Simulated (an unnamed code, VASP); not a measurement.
**PbO (Litharge): VASP beside the unnamed code**

Aim: how closely do two programs agree when they are given the same cell, functional and k mesh?

Method: plane waves, with VASP 6.6.1 beside it; band structure at PBEsol, band structure at PBE and band structure at PBE, spin-orbit coupling, in the unnamed code.

**1. The structure**

It takes space group P4/nmm (No. 129, tetragonal). Conventional cell: a = 3.978 Å, b = 3.978 Å, c = 5.026 Å, α = 90.00°, β = 90.00°, γ = 90.00°. Pb has 4 O at 2.31 Å nearest. Nearest to O lie 4 Pb at 2.31 Å. Farther neighbours and most contacts between anions are not listed.

Structure file:

```
Pb O
1.0
     3.97769    0.00000    0.00000
     0.00000    3.97769    0.00000
     0.00000    0.00000    5.02590
Pb O
2 2
Direct
  0.00000 0.50000 0.76550
  0.50000 0.00000 0.23450
  0.50000 0.50000 0.00000
  0.00000 0.00000 0.00000
```

**2. VASP: band structure, PBEsol**

Levels along a path test the potential and the projectors away from the mesh points.

Lines of VASP's logs that name or quote its potential files are left out.

INCAR reads:

```
SYSTEM = PbO
PREC = Accurate
ENCUT = 520
EDIFF = 1E-06
NELM = 100
ISMEAR = 0
SIGMA = 0.02
LREAL = .FALSE.
ALGO = Normal
GGA = PS
NBANDS = 34
LORBIT = 11
LWAVE = .FALSE.
LCHARG = .FALSE.
KPAR = 4
NCORE = 2
```

POSCAR reads:

```
PbO
1.0
    3.9776877762      0.0000000000      0.0000000000
    0.0000000000      3.9776877762      0.0000000000
    0.0000000000      0.0000000000      5.0259000000
Pb O
2 2
Direct
    0.0000000000      0.5000000000      0.7655000000
    0.5000000000      0.0000000000      0.2345000000
    0.5000000000      0.5000000000      0.0000000000
    0.0000000000      0.0000000000      0.0000000000
```

KPOINTS reads:

```
Automatic mesh
0
Gamma
4 4 3
0 0 0
```

KPOINTS_OPT reads:

```
Line mode
16
Line-mode
Reciprocal
  0.00000000   0.00000000   0.00000000 GAMMA
  0.00000000   0.50000000   0.00000000 X

  0.00000000   0.50000000   0.00000000 X
  0.50000000   0.50000000   0.00000000 M

  0.50000000   0.50000000   0.00000000 M
  0.00000000   0.00000000   0.00000000 GAMMA

  0.00000000   0.00000000   0.00000000 GAMMA
  0.00000000   0.00000000   0.50000000 Z

  0.00000000   0.00000000   0.50000000 Z
  0.00000000   0.50000000   0.50000000 R

  0.00000000   0.50000000   0.50000000 R
  0.50000000   0.50000000   0.50000000 A

  0.50000000   0.50000000   0.50000000 A
  0.00000000   0.00000000   0.50000000 Z

  0.00000000   0.50000000   0.00000000 X
  0.00000000   0.50000000   0.50000000 R

  0.50000000   0.50000000   0.00000000 M
  0.50000000   0.50000000   0.50000000 A
```

The projector-augmented-wave data sets are Pb_d and O (PBE family, release 64).

Started as:

```sh
> mpirun -np 8 vasp_std
```

Numbers of over 12 decimals in the logs are rounded to 6 here.

Log:

```text
[banner, memory and clock lines left out]
running    8 mpi-ranks, on    1 nodes
 distrk:  each k-point on    2 cores,    4 groups
 distr:  one band on    2 cores,    1 groups

 POSCAR found type information on POSCAR PbO
 POSCAR found :  2 types and       4 ions
|                                                                             |
|               ----> ADVICE to this user running VASP <----                  |
|                                                                             |
|     You enforced a specific xc type in the INCAR file but a different       |
|     [... a line on the potential file left out ...]
|     I HOPE YOU KNOW WHAT YOU ARE DOING!                                     |
|                                                                             |

 LDA part: xc-table for (Slater+PW92), standard interpolation
 POSCAR, INCAR and KPOINTS ok, starting setup
 FFT: planning ... GRIDC
 FFT: planning ... GRID_SOFT
 FFT: planning ... GRID
 WAVECAR not read
 entering main loop
       N       E                     dE             d eps       ncg     rms          rms(c)
DAV:   1     0.463450598279E+03    0.46345E+03   -0.18973E+04   816   0.141E+03
DAV:   2     0.312367841641E+02   -0.43221E+03   -0.40429E+03   824   0.393E+02
DAV:   3    -0.243363517827E+02   -0.55573E+02   -0.53885E+02   968   0.154E+02
DAV:   4    -0.268678357790E+02   -0.25315E+01   -0.25203E+01   968   0.340E+01
DAV:   5    -0.269538506486E+02   -0.86015E-01   -0.85988E-01  1128   0.662E+00    0.114E+01
DAV:   6    -0.230918738601E+02    0.38620E+01   -0.17767E+01  1246   0.311E+01    0.520E+00
DAV:   7    -0.229129226464E+02    0.17895E+00   -0.22849E+00  1022   0.937E+00    0.240E+00
DAV:   8    -0.228737577307E+02    0.39165E-01   -0.47368E-01   920   0.376E+00    0.826E-01
DAV:   9    -0.228642672860E+02    0.94904E-02   -0.39230E-02  1302   0.136E+00    0.261E-01
DAV:  10    -0.228650699349E+02   -0.80265E-03   -0.90413E-03  1038   0.600E-01    0.742E-02
DAV:  11    -0.228649060820E+02    0.16385E-03   -0.97568E-04  1362   0.244E-01    0.483E-02
DAV:  12    -0.228648844515E+02    0.21630E-04   -0.12087E-04  1224   0.862E-02    0.141E-02
DAV:  13    -0.228648820277E+02    0.24238E-05   -0.27597E-05  1024   0.317E-02    0.736E-03
DAV:  14    -0.228648814944E+02    0.53332E-06   -0.28801E-06   872   0.109E-02
   1 F= -.22864881E+02 E0= -.22864881E+02  d E =-.325313E-27
 Start KPOINTS_OPT (optional k-point list driver)
k-point batch [1-12\144]
       N       E                     dE             ncg
DAV:   1     0.291602652495E+04   -0.12428E+04      816
DAV:   2    -0.222353142631E+04   -0.51396E+04      840
DAV:   3    -0.289037734659E+04   -0.66685E+03      944
DAV:   4    -0.292398008154E+04   -0.33603E+02     1008
DAV:   5    -0.292514784439E+04   -0.11678E+01     1104
DAV:   6    -0.292519445937E+04   -0.46615E-01     1120
DAV:   7    -0.292519587385E+04   -0.14145E-02     1152
DAV:   8    -0.292519588155E+04   -0.77025E-05     1014
DAV:   9    -0.292519588170E+04   -0.14733E-06      718
[...]
k-point batch [133-144\144]
       N       E                     dE             ncg
DAV:   1     0.269191143198E+04   -0.14481E+05      816
DAV:   2    -0.229145954102E+04   -0.49834E+04      824
DAV:   3    -0.291595535197E+04   -0.62450E+03      994
DAV:   4    -0.294370911847E+04   -0.27754E+02     1008
DAV:   5    -0.294469643126E+04   -0.98731E+00     1110
DAV:   6    -0.294473405113E+04   -0.37620E-01     1096
DAV:   7    -0.294473533380E+04   -0.12827E-02     1172
DAV:   8    -0.294473534211E+04   -0.83120E-05     1030
DAV:   9    -0.294473534224E+04   -0.13259E-06      670
```

From OUTCAR (step 2):

```text
ion  position               nearest neighbor table
   1  0.000  0.500  0.766-   3 2.31   4 2.31   4 2.31   3 2.31   2 3.67   2 3.67   2 3.67   2 3.67
                             2 3.88   2 3.88   2 3.88   2 3.88
   2  0.500  0.000  0.234-   3 2.31   4 2.31   3 2.31   4 2.31   1 3.67   1 3.67   1 3.67   1 3.67
                             1 3.88   1 3.88   1 3.88   1 3.88
   3  0.500  0.500  0.000-   1 2.31   2 2.31   2 2.31   1 2.31
   4  0.000  0.000  0.000-   1 2.31   2 2.31   1 2.31   2 2.31

  LATTYP: Found a simple tetragonal cell.
 ALAT       =     3.9776877762
 C/A-ratio  =     1.2635230020

 Subroutine GETGRP returns: Found 16 space group operations
 (whereof  8 operations were pure point group operations)

The static configuration has the point symmetry D_2d.
 The point group associated with its full space group is D_4h.

 Found     12 irreducible k-points:

   k-points           NKPTS =     12   k-points in BZ     NKDIM =     12   number of bands    NBANDS=     34

   dimension x,y,z NGX =    30 NGY =   30 NGZ =   40
   dimension x,y,z NGXF=    60 NGYF=   60 NGZF=   80

   ENCUT  =  520.0 eV  38.22 Ry    6.18 a.u.   7.40  7.40  9.34*2*pi/ulx,y,z

   NELECT =      40.0000    total number of electrons

 k-points in reciprocal lattice and weights: Automatic mesh
   0.00000000  0.00000000  0.00000000       0.021
   0.25000000  0.00000000  0.00000000       0.083
   0.50000000  0.00000000  0.00000000       0.042
   0.25000000  0.25000000  0.00000000       0.083
   0.50000000  0.25000000  0.00000000       0.083
   0.50000000  0.50000000  0.00000000       0.021
   0.00000000  0.00000000  0.33333333       0.042
   0.25000000  0.00000000  0.33333333       0.167
   0.50000000  0.00000000  0.33333333       0.083
   0.25000000  0.25000000  0.33333333       0.167
   0.50000000  0.25000000  0.33333333       0.167
   0.50000000  0.50000000  0.33333333       0.042

 average (electrostatic) potential at core
       1 -91.0563       2 -91.0563       3 -69.4148       4 -69.4148

 E-fermi :   5.1085

 k-point     1 :       0.0000    0.0000    0.0000
  band No.  band energies     occupation
    ...
     16       0.6142      2.00000
     17       3.2464      2.00000
     18       3.2607      2.00000
     19       3.2607      2.00000
     20       4.9603      2.00000
     21       7.2583      0.00000
     22      10.3034      0.00000
     23      10.6520      0.00000
     24      10.6520      0.00000
     25      11.5284      0.00000
    ...

 k-point     2 :       0.2500    0.0000    0.0000
  band No.  band energies     occupation
    ...
     16       0.9836      2.00000
     17       2.4390      2.00000
     18       2.8497      2.00000
     19       2.9932      2.00000
     20       4.7879      2.00000
     21       8.4658      0.00000
     22       8.5280      0.00000
     23      10.3776      0.00000
     24      10.9703      0.00000
     25      11.1945      0.00000
    ...

 k-point     3 :       0.5000    0.0000    0.0000
  band No.  band energies     occupation
    ...
     16       1.7186      2.00000
     17       1.8957      2.00000
     18       1.8957      2.00000
     19       3.3172      2.00000
     20       3.3172      2.00000
     21       8.3236      0.00000
     22       8.3236      0.00000
     23      11.4522      0.00000
     24      11.4522      0.00000
     25      11.6845      0.00000
    ...

  Total        0.5001845      0.5001845      0.4794083      0.0000000     -0.0000000      0.0000000
  in kB       10.0777966     10.0777966      9.6591946      0.0000000     -0.0000000      0.0000000
  external PRESSURE =       9.9382626 kB  Pullay stress =       0.0000000 kB

  energy-cutoff  :      520.00
  volume of cell :       79.52
      direct lattice vectors                 reciprocal lattice vectors
     3.977687776  0.000000000  0.000000000     0.251402336  0.000000000  0.000000000
     0.000000000  3.977687776  0.000000000     0.000000000  0.251402336  0.000000000
     0.000000000  0.000000000  5.025900000     0.000000000  0.000000000  0.198969339

 POSITION                                       TOTAL-FORCE (eV/Angst)
 -----------------------------------------------------------------------------------
      0.00000      1.98884      3.84733         0.000000     -0.000000     -0.177445
      1.98884      0.00000      1.17857        -0.000000     -0.000000      0.177445
      1.98884      1.98884      0.00000        -0.000000      0.000000      0.000000
      0.00000      0.00000      0.00000        -0.000000     -0.000000      0.000000
 -----------------------------------------------------------------------------------
    total drift:                                0.000000      0.000000     -0.000000

  FREE ENERGIE OF THE ION-ELECTRON SYSTEM (eV)
  ---------------------------------------------------
  free  energy   TOTEN  =       -22.8648814944 eV

  energy  without entropy=      -22.8648814944  energy(sigma->0) =      -22.86488149

 total charge
# of ion       s       p       d       tot
------------------------------------------
    1        1.365   0.635   9.880  11.880
    2        1.365   0.635   9.880  11.880
    3        1.574   3.378   0.000   4.952
    4        1.574   3.378   0.000   4.952
--------------------------------------------------
tot          5.879   8.025  19.760  33.664

[... 3 further parts left out ...]
```

The run ends at a pressure of 0.99 GPa, with forces up to 0.18 eV/Å.

**3. The unnamed code: band structure, PBEsol**

The unnamed code runs on its default PAW (the set named soft_2) files.

The same cell, functional, mesh and smearing now go to the unnamed code, which takes its cutoff from its data sets.

input.yaml reads:

```yaml
crystal:
  lattice:
    - [3.9776877762, 0.0, 0.0]
    - [0.0, 3.9776877762, 0.0]
    - [0.0, 0.0, 5.0259]
  atoms:
    - { symbol: Pb, position: [0.0, 0.5, 0.7655] }
    - { symbol: Pb, position: [0.5, 0.0, 0.2345] }
    - { symbol: O, position: [0.5, 0.5, 0.0] }
    - { symbol: O, position: [0.0, 0.0, 0.0] }
hamiltonian:
  xc: pbesol
  pseudopotentials: { kind: paw }
kpoints:
  mp_grid: { grid: [4, 4, 3] }
  band_path:
    path:
      - [0.0, 0.0, 0.0]
      - [0.0, 0.13333, 0.0]
      - [0.0, 0.3, 0.0]
      - [0.0, 0.46667, 0.0]
      - [0.1, 0.5, 0.0]
      - [0.26667, 0.5, 0.0]
      - [0.43333, 0.5, 0.0]
      - [0.5, 0.5, 0.0]
      - [0.43333, 0.43333, 0.0]
      - [0.26667, 0.26667, 0.0]
      - [0.1, 0.1, 0.0]
      - [0.0, 0.0, 0.03333]
      - [0.0, 0.0, 0.2]
      - [0.0, 0.0, 0.36667]
      - [0.0, 0.0, 0.5]
      - [0.0, 0.16667, 0.5]
      - [0.0, 0.3, 0.5]
      - [0.0, 0.46667, 0.5]
      - [0.1, 0.5, 0.5]
      - [0.26667, 0.5, 0.5]
      - [0.43333, 0.5, 0.5]
      - [0.43333, 0.43333, 0.5]
      - [0.26667, 0.26667, 0.5]
      - [0.1, 0.1, 0.5]
      - [0.0, 0.5, 0.03333]
      - [0.0, 0.5, 0.2]
      - [0.0, 0.5, 0.36667]
      - [0.5, 0.5, 0.0]
      - [0.5, 0.5, 0.16667]
      - [0.5, 0.5, 0.33333]
      - [0.5, 0.5, 0.5]
    npoints: 1
scf:
  occupations: { method: gaussian, width: 0.02 }
  n_extra_bands: 8
output:
  forces: true
  stress: true
  eigenvalues: true
```

Started as:

```sh
> dft run input.yaml --threads 2 --pin off --max-ram 4608MiB --backend cpu --events-out ev --progress --plain --runs-dir out
```

Log:

```text
scf.n_extra_bands = 8 over 20 filled bands (N_el = 40.0): the run solves 28 bands
Engine: dft, aarch64-unknown-linux-gnu
Pseudopotentials: kind: paw
Pseudopotential: Pb, paw, valence charge 14, recommended cutoff 420 eV (normal), Pb.paw
Pseudopotential: O, paw, valence charge 6, recommended cutoff 420 eV (normal), O.paw
Functional definition: PBEsol
  exchange = pbesol_x
  correlation = pbesol_c
Crystal: 4 atoms, lattice volume = 79.520 Å³
Basis set: ecut = 420 eV, 1577 PW (Γ), exchange–correlation on 54×54×72 points (8 copies of the dense FFT grid, shifted against one another)
Bands: 28, of which v1, the nominal top of the filled ones, is band 20 counted from 1 (19 counted from 0)
Symmetry: 16 space group operations
Space group: P4/nmm (ITA 129), of the structure as read, at distance tolerance 4.3e-5 Å
k-points: 12 of 48
Non-local potential: Pb, projectors of the file, l = 0: 2, l = 1: 2, l = 2: 2, l = 3: 2
Non-local potential: O, projectors of the file, l = 0: 2, l = 1: 2, l = 2: 1
PAW form: soft (Blöchl's): semilocal exchange-correlation on the pseudo side does not see the compensation charge
PAW frozen core: Pb, regenerated for the run's functional, and the local potential with it (the file was generated under x = pbe(κ = 0.804, μ = 0.219515), c = pbe(β = 0.066725))
PAW frozen core: O, regenerated for the run's functional, and the local potential with it (the file was generated under x = pbe(κ = 0.804, μ = 0.219515), c = pbe(β = 0.066725))
PAW one-centre angular grid: Pb, 590 points (default); XC on 64 Gauss nodes
PAW one-centre angular grid: O, 110 points (default); XC on 64 Gauss nodes
Initial density: superposition of atomic densities (neutral atoms: chi_scale 0, normalization atom), corrected by the library's trained network
Initial wavefunctions: pseudopotential atomic-orbital guess
Functional: x = pbesol(κ = 0.804, μ = 0.123457), c = pbesol(β = 0.046)
SCF iter   1: F=—  HF=-24630.927430 eV  |F-HF|=—  |Δ(HF+E_count)|=         —  Δρ=1.30e-2  dr2=1.29e-1  ethr=1.77e-3  ⟨swp⟩=6.8  Hψ=1605  notcnv=0  defer=1
preconditioner: auto → Resta (q_TF=auto, 2.433 Å⁻¹)  ε∞=3.3  [insulator: Δε(μ)=1.067 eV  Ē_g=17.301 eV  σ=0.020 eV  W_gap=1.00  n_scr=18 (ndim 8)  ℏωp=26.3 eV  f_vac=0.038  D(μ)=0.00/eV (n_scr^D=0)  ε∞_Penn≈3.3]
SCF iter   2: F=—  HF=-24630.908101 eV  |F-HF|=—  |Δ(HF+E_count)|=   1.93e-2  Δρ=6.07e-3  dr2=2.69e-2  ethr=3.23e-4  ⟨swp⟩=2.1  Hψ=569  notcnv=0  defer=30
SCF iter   3: F=—  HF=-24630.902599 eV  |F-HF|=—  |Δ(HF+E_count)|=   5.50e-3  Δρ=8.98e-4  dr2=4.97e-4  ethr=6.72e-5  ⟨swp⟩=2.0  Hψ=441  notcnv=0  defer=30
SCF iter   4: F=—  HF=-24630.902583 eV  |F-HF|=—  |Δ(HF+E_count)|=   1.55e-5  Δρ=2.08e-4  dr2=3.31e-5  ethr=1.24e-6  ⟨swp⟩=2.1  Hψ=518  notcnv=0  defer=30
SCF iter   5: F=—  HF=-24630.902570 eV  |F-HF|=—  |Δ(HF+E_count)|=   1.35e-5  Δρ=5.33e-5  dr2=3.28e-6  ethr=8.27e-8  ⟨swp⟩=2.0  Hψ=397  notcnv=0  defer=30
SCF iter   6: F=—  HF=-24630.902570 eV  |F-HF|=—  |Δ(HF+E_count)|=   3.39e-7  Δρ=1.71e-5  dr2=3.36e-7  ethr=8.20e-9  ⟨swp⟩=2.3  Hψ=406  notcnv=0  defer=30
SCF iter   7: F=-24630.902570 eV  HF=-24630.902570 eV  |F-HF|=2.86e-9  |Δ(HF+E_count)|=   1.31e-7  Δρ=2.54e-6  dr2=4.81e-9  ethr=2.50e-10  ⟨swp⟩=10.2  Hψ=1732  notcnv=0
SCF 1 converged in 7 iterations: F = -24630.902570 eV  dr2 = 4.81e-9
  greatest PAW one-centre occupation: 0.983 electrons in one spin orbital (limit 2), on the Pb atom at site 1 (counted from 0), in its partial waves of l = 2
NSCF: frozen V_eff on 31 k-points
SCF converged after 7 iterations
Free energy (F): -24630.902570 eV
Harris-Foulkes:  -24630.902570 eV  (|F-HF|=2.86e-9)
Internal energy: -24630.902570 eV  (E = F + TS)
E sigma→0 (E₀):  -24630.902570 eV
Fermi energy:    8.970684 eV
--- Per-component energies (eV) ---
  E_band       = -109.184256
  E_kinetic    = 927.299934
  E_local      = -3135.728584  (includes V_loc(G=0)·N_el)
  E_nonlocal   = 803.039471
  E_hartree    = 1246.182827
  E_xc         = -582.968102
  E_vxc        = -451.562542  (∫ρ·V_xc dr)
  E_paw        = -20817.749464  (= ΣΔE_a)
  E_vpaw       = -744.605224  (= ΣTr[D̂ρ^β])
  E_aug_tail   = 0.004784  (compensation charges beyond the density's cutoff)
  E_ewald      = -3071.178245
  E_core_change = 0.194809  (= ΣΔE_core)
  E_smearing   = -0.000000  (= −TS)
  E_closure    = 0.000000  (closes the sum)
  Σ components = -24630.902570   (vs F -24630.902570, Δ=0.00e0)
--- Forces (eV/Å), atoms counted from 1 ---
  atom   1  Pb     0.00000000     0.00000000    -0.13139576
  atom   2  Pb     0.00000000     0.00000000     0.13139576
  atom   3  O      0.00000000     0.00000000    -0.00000000
  atom   4  O      0.00000000     0.00000000    -0.00000000
  max |Σ_I F_I| component: 1.39e-16 eV/Å
--- Stress (GPa, compression-positive) ---
        0.901860       0.000000       0.000000
        0.000000       0.901860       0.000000
        0.000000       0.000000       0.890267
  P = ⅓ Tr σ = 0.8980 GPa (8.980 kbar)
--- Band table (eV; the first three rows and the last of 12) ---
  k-point 0: bands = [... 16 lower, 6.6463, 6.6605, 6.6605, 8.3657, 10.6769, 13.7214, 14.0496, 14.0496, ... 4 higher]
  k-point 1: bands = [... 16 lower, 6.6161, 6.6412, 6.6412, 7.7700, 10.2462, 12.6490, 12.6490, 12.9429, ... 4 higher]
  k-point 2: bands = [... 16 lower, 5.8386, 6.2511, 6.3940, 8.1875, 11.8812, 11.9337, 13.7830, 14.3685, ... 4 higher]
  k-point 11: bands = [... 16 lower, 6.2851, 6.2851, 7.2997, 7.2997, 10.9320, 10.9320, 13.9805, 13.9805, ... 4 higher]
```

The job ended after 3.7 s (2 threads of Arm Neoverse N1, shared host; peak memory 0.3 GiB; 6.6 s of CPU time).

**4. Side by side**

Known differences besides the PAW data sets themselves: the cutoff is 420 eV in the unnamed code and 520 eV in VASP; the unnamed code makes its cores anew for this functional, VASP keeps those of its PBE data sets; VASP leaves aspherical gradient terms in its spheres out (LASPH is not set), the unnamed code keeps them. Total energies have different zeros and are not compared.

Compared:

| quantity | unnamed code | VASP | difference |
| --- | --- | --- | --- |
| pressure (GPa) | 0.90 | 0.99 | -0.10 |
| gap over the path points (eV) | 1.195 | 1.200 | -0.005 |

Forces (eV/Å; atoms numbered as in POSCAR):

| atom | unnamed code x, y, z | VASP x, y, z |
| --- | --- | --- |
| Pb1 | 0.000, 0.000, -0.131 | 0.000, 0.000, -0.177 |
| Pb2 | 0.000, 0.000, 0.131 | 0.000, 0.000, 0.177 |
| O3 | 0.000, 0.000, 0.000 | 0.000, 0.000, 0.000 |
| O4 | 0.000, 0.000, 0.000 | 0.000, 0.000, 0.000 |

Levels at points of the path, from each program's valence-band top (eV; 4 filled, then empty):

| k (reciprocal lattice) | unnamed code | VASP |
| --- | --- | --- |
| 0.000 0.000 0.000 | -1.73 -1.72 -1.72 -0.01 2.30 5.34 5.67 | -1.73 -1.72 -1.72 -0.02 2.28 5.33 5.67 |
| 0.000 0.133 0.000 | -2.15 -1.84 -1.73 0.00 2.79 4.46 5.76 | -2.14 -1.84 -1.73 0.00 2.77 4.45 5.77 |
| 0.000 0.300 0.000 | -2.64 -2.29 -2.10 -0.41 3.35 3.64 5.43 | -2.64 -2.29 -2.10 -0.40 3.35 3.63 5.43 |
| 0.000 0.467 0.000 | -3.12 -2.94 -1.85 -1.46 3.30 3.42 6.33 | -3.12 -2.94 -1.84 -1.46 3.29 3.41 6.32 |
| 0.100 0.500 0.000 | -2.80 -2.80 -1.62 -1.62 3.24 3.24 6.03 | -2.80 -2.80 -1.62 -1.62 3.24 3.24 6.03 |
| 0.267 0.500 0.000 | -2.13 -2.13 -1.44 -1.44 2.40 2.40 5.38 | -2.13 -2.13 -1.43 -1.43 2.40 2.40 5.38 |
| 0.433 0.500 0.000 | -1.68 -1.68 -1.15 -1.15 1.34 1.34 5.24 | -1.68 -1.68 -1.14 -1.14 1.34 1.34 5.23 |
| 0.500 0.500 0.000 | -1.65 -1.65 -1.08 -1.08 1.20 1.20 5.22 | -1.65 -1.65 -1.08 -1.08 1.20 1.20 5.22 |
| 0.433 0.433 0.000 | -1.88 -1.51 -1.33 -1.10 1.42 1.50 5.17 | -1.88 -1.51 -1.33 -1.10 1.43 1.50 5.16 |
| 0.267 0.267 0.000 | -2.86 -2.83 -1.29 -0.56 2.92 3.25 4.77 | -2.85 -2.82 -1.28 -0.56 2.93 3.25 4.77 |

The forces differ by 19 meV/Å r.m.s., which is 26.0 % of the r.m.s. force of 0.07 eV/Å (both taken over all components). Among the levels compared (up to four filled and three empty ones at each point), filled levels agree within 7 meV and empty ones within 26 meV. The unnamed code's pressure holds a Pulay correction of 0.33 GPa; VASP's holds none.

**5. Looking for the cause**

The difference is large enough to ask for its cause, so further runs change the set-up of one program at a time, as the table lists.

| run | r.m.s. force difference (meV/Å) |
| --- | --- |
| as above | 19 |
| cores kept as stored, as VASP does, whose cores stay as stored | 18 |
| unnamed code's larger PAW set (cutoff 900 eV) | 15 |
| norm-conserving potentials (cutoff 1143 eV) | 23 |

Wall times of the further runs, in the table's order: the unnamed code 3.5 s, the unnamed code 11 s and the unnamed code 12 s, on 2 threads of Arm Neoverse N1, shared host.

(Continued in part 2 of 3.)

[Lines on the potential files, build, host, timing and source positions are cut from VASP's logs without a mark.]

[Logs are printed without paths, hosts, clocks, repeated set-up lines and the standing remarks that a program may print on its own settings, such as how far it seeks lower states.]

[Hosts, paths, dates, database ids (printed as entryN), source tags and the programs' standing remarks are cut or masked in the printed files.]
